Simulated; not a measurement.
A self-consistent single point of CuZn (P1, 2 atoms in the cell) with the unnamed code.

Computed with PBE (plane waves, PAW; the unnamed code).

The change in words: atoms moved at random. Reference geometry:
```yaml
crystal:
  lattice:
    - [2.95000, 0.00000, 0.00000]
    - [0.00000, 2.95000, 0.00000]
    - [0.00000, 0.00000, 2.95000]
  atoms:
    - { symbol: Zn, position: [0.50000, 0.50000, 0.50000] }
    - { symbol: Cu, position: [0.00000, 0.00000, 0.00000] }
```

Reference input (self-consistent single point, DFT, PBE, plane waves, default PAW files): kpoints.mp_grid.grid = 15 15 15; hamiltonian.xc = pbe; hamiltonian.pseudopotentials = {kind: paw} (the program's default PAW files); scf.occupations.method = gaussian; scf.occupations.width = 0.272 eV. This run's input differs from it in these lines:

Input for the unnamed code:
```diff
@@ -7,4 +7,4 @@
   atoms:
-    - { symbol: Zn, position: [0.50000000, 0.50000000, 0.50000000] }
-    - { symbol: Cu, position: [0.00000000, 0.00000000, 0.00000000] }
+    - { symbol: Zn, position: [0.50079100, 0.51093000, 0.50581500] }
+    - { symbol: Cu, position: [-0.00079100, -0.01093000, -0.00581500] }
 kpoints:
```

Output (repeated stretches shortened):

```
SCF iter   1: F=—  HF=-9944.379642 eV  |F-HF|=—  |Δ(HF+E_count)|=         —  Δρ=1.96e-3  dr2=5.78e-4  ethr=1.77e-3  ⟨swp⟩=4.9  Hψ=138132  notcnv=0
all-band conjugate gradients solve this SCF's bands
preconditioner: auto → none
SCF iter   2: F=—  HF=-9944.380225 eV  |F-HF|=—  |Δ(HF+E_count)|=   5.83e-4  Δρ=8.14e-4  dr2=9.57e-5  ethr=1.86e-6  ⟨swp⟩=2.1  Hψ=72505  notcnv=0
SCF iter   3: F=—  HF=-9944.380238 eV  |F-HF|=—  |Δ(HF+E_count)|=   1.35e-5  Δρ=3.61e-4  dr2=2.26e-5  ethr=3.09e-7  ⟨swp⟩=1.4  Hψ=40352  notcnv=0
SCF iter   4: F=—  HF=-9944.380236 eV  |F-HF|=—  |Δ(HF+E_count)|=   2.38e-6  Δρ=8.75e-5  dr2=1.07e-6  ethr=7.29e-8  ⟨swp⟩=2.4  Hψ=52296  notcnv=0
SCF iter   5: F=—  HF=-9944.380235 eV  |F-HF|=—  |Δ(HF+E_count)|=   3.78e-7  Δρ=2.03e-5  dr2=1.46e-7  ethr=3.45e-9  ⟨swp⟩=2.1  Hψ=45926  notcnv=0
SCF iter   6: F=-9944.380235 eV  HF=-9944.380235 eV  |F-HF|=2.82e-8  |Δ(HF+E_count)|=   6.53e-8  Δρ=1.00e-5  dr2=3.79e-8  ethr=3.23e-10  ⟨swp⟩=6.2  Hψ=161787  notcnv=0
SCF 1 converged in 6 iterations: F = -9944.380235 eV  dr2 = 3.79e-8
Free energy (F): -9944.380235 eV
Internal energy: -9944.362400 eV  (E = F + TS)
E sigma→0 (E₀):  -9944.371318 eV
Entropy (-TS):   -0.017835 eV (-8.918 meV/atom)
Fermi energy:    14.434184 eV
--- Forces (eV/Å), atoms counted from 1 ---
  atom   1  Zn    -0.02249547    -0.30527678    -0.16453549
  atom   2  Cu     0.02249735     0.30530009     0.16454916
--- Stress (GPa, compression-positive) ---
        2.136285       0.033742       0.018190
        0.033742       1.905048       0.246780
        0.018190       0.246780       2.070824
  P = ⅓ Tr σ = 2.0374 GPa (20.374 kbar)
  The stress holds the Pulay correction. Without it, at fixed plane waves, as pw.x and ABINIT print it: P = 1.8949 GPa
```

The run converged in 6 iterations. Against the reference run the free energy goes up by 6.3 meV/atom, the pressure goes from 1.74 to 2.04 GPa and the largest force goes from 0.000 to 0.348 eV/Å.

The starting cell has typed, rounded lattice constants, without a prior relaxation at this level. For this run, on top of that: atoms moved at random. Spin polarisation is off. The unnamed code's pressure includes its estimate of the finite-basis (Pulay) stress.

Cost on one core of a shared machine: roughly 40 s.
